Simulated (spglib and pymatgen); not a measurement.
LiAl(CN2)2: one structure

An unreduced description of a crystal follows.

```
LiAl(CN2)2
1.0
   -9.21400    -6.54174    -5.47871
    9.21400     0.00000     0.00000
    0.00000    -6.54174     0.00000
Al C Li N
4 8 4 16
Direct
  0.15124   0.14858   0.29667
  0.65124   0.64858   0.55543
  0.65124   0.14858   0.05543
  0.15124   0.64858   0.79667
  0.31327   0.06455   0.88286
  0.48921   0.73261   0.96924
  0.98921   0.23261   0.20692
  0.98921   0.24049   0.70692
  0.81327   0.55667   0.14518
  0.48921   0.74049   0.46924
  0.31327   0.05667   0.38286
  0.81327   0.56455   0.64518
  0.65124   0.64858   0.05537
  0.15124   0.14858   0.79673
  0.15124   0.64858   0.29673
  0.65124   0.14858   0.55537
  0.29108   0.16423   0.37839
  0.96513   0.07586   0.26266
  0.96513   0.34908   0.76266
  0.29108   0.91261   0.87839
  0.33735   0.22130   0.89044
  0.33735   0.94808   0.39044
  0.83735   0.72130   0.58944
  0.83735   0.44808   0.08944
  0.79108   0.66423   0.19403
  0.01140   0.13293   0.65807
  0.79108   0.41261   0.69403
  0.01140   0.38455   0.15807
  0.51140   0.88455   0.97371
  0.46513   0.84908   0.46166
  0.51140   0.63293   0.47371
  0.46513   0.57586   0.96166
```

Problem. Find the space group, the conventional cell and the occupied Wyckoff positions.

Solution. Orthorhombic, point group mmm, Pearson symbol oP32; the primitive cell holds 32 atoms. Sites, in one of the equivalent choices of origin:

Space group Pbcn (No. 60); a = 9.2140 Å, b = 6.5417 Å, c = 5.4787 Å, α = 90.00°, β = 90.00°, γ = 90.00°

```
atom  site  symmetry       x       y       z
----  ----  --------  ------  ------  ------
Li      4c       .2.  0.0000  0.6207  0.2500
Al      4c       .2.  0.0000  0.1206  0.2500
C       8d         1  0.2539  0.3688  0.0880
N       8d         1  0.1242  0.3422  0.1102
N       8d         1  0.1134  0.0995  0.5639
```

Coordinates from mp-1204402 of the Materials Project (computed, not measured). Analysis: spglib and pymatgen, 0.01 Å.
